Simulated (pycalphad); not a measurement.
## Effect of Cu content in Ni-Cu

Computed with pycalphad from the COST 507 light-alloy database (1999), at 1 atm. The database dates from 1999; later assessments differ in places, in temperatures and in the compounds included. Phase fractions are per mole of atoms. Diffusion is slow at the low end, where real alloys seldom reach equilibrium.

```json
[
 {"alloy": "Ni-15.6Cu (at.%)", "liquidus (K)": "1683", "first solid": "fcc", "solidus (K)": "1668", "phases at 790 K": "fcc 1.00"},
 {"alloy": "Ni-31.2Cu (at.%)", "liquidus (K)": "1639", "first solid": "fcc", "solidus (K)": "1606", "phases at 790 K": "fcc 1.00"},
 {"alloy": "Ni-93.6Cu (at.%)", "liquidus (K)": "1396", "first solid": "fcc", "solidus (K)": "1383", "phases at 790 K": "fcc 1.00"}
]
```
